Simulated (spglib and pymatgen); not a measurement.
Total pair distribution g(r) of the ideal crystal, all pairs weighted alike, broadened by a Gaussian of σ = 0.08 Å:

```
r (Å) | g(r)
      1.1 |  0.00
      1.2 |  0.01
      1.3 | #### 0.35
      1.4 | ######################## 2.04
      1.5 | ############################## 2.59
      1.6 | ######## 0.72
      1.7 | # 0.05
      1.8 | # 0.05
      1.9 | ##### 0.42
      2.0 | ########### 0.93
      2.1 | ########### 0.97
      2.2 | ############ 1.00
      2.3 | ################ 1.38
      2.4 | #################### 1.70
      2.5 | ######### 0.80
      2.6 | ### 0.26
      2.7 | ##### 0.47
      2.8 | ######## 0.66
      2.9 | ####### 0.62
      3.0 | ############ 1.00
      3.1 | ############## 1.20
      3.2 | ############# 1.15
      3.3 | ################## 1.53
      3.4 | ##################### 1.77
      3.5 | ############### 1.32
      3.6 | ####### 0.61
      3.7 | #### 0.31
      3.8 | #### 0.37
      3.9 | ######## 0.69
      4.0 | ######## 0.73
      4.1 | ############ 1.01
      4.2 | ############### 1.33
      4.3 | #################### 1.75
      4.4 | ################# 1.48
      4.5 | ######### 0.81
      4.6 | ####### 0.62
      4.7 | ############ 1.04
      4.8 | ############# 1.11
      4.9 | ########## 0.90
      5.0 | ############# 1.16
      5.1 | ##################### 1.79
      5.2 | ################### 1.60
      5.3 | ############### 1.26
      5.4 | ############ 1.06
      5.5 | ######## 0.67
      5.6 | ###### 0.55
      5.7 | ####### 0.64
      5.8 | ########### 0.99
      5.9 | ############# 1.12
      6.0 | ########## 0.82
```

Problem. To which candidate does the pair distribution belong?
(A) FePO4, P6₄22 (No. 181), a = b = 5.3138 Å, c = 11.7111 Å, α = β = 90.00°, γ = 120.00°
(B) FeSO4, Pnma (No. 62), a = 8.7036 Å, b = 6.7473 Å, c = 4.7824 Å, α = β = γ = 90.00°
(C) BaSO4, P2₁2₁2₁ (No. 19), a = 6.2851 Å, b = 7.0758 Å, c = 8.0069 Å, α = β = γ = 90.00°
(D) SnSO4, Pnma (No. 62), a = 8.8757 Å, b = 5.3579 Å, c = 7.1782 Å, α = β = γ = 90.00°

Solution. B, FeSO4, Pnma (No. 62), a = 8.7036 Å, b = 6.7473 Å, c = 4.7824 Å, α = β = γ = 90.00°

Other candidates: SnSO4, DFT-relaxed, Materials Project mp-542967; BaSO4, DFT-relaxed, Materials Project mp-1190568; FePO4, DFT-relaxed, Materials Project mp-19752.

Coordinates from mp-19254 of the Materials Project (computed, not measured). Analysis: spglib and pymatgen, 0.01 Å.
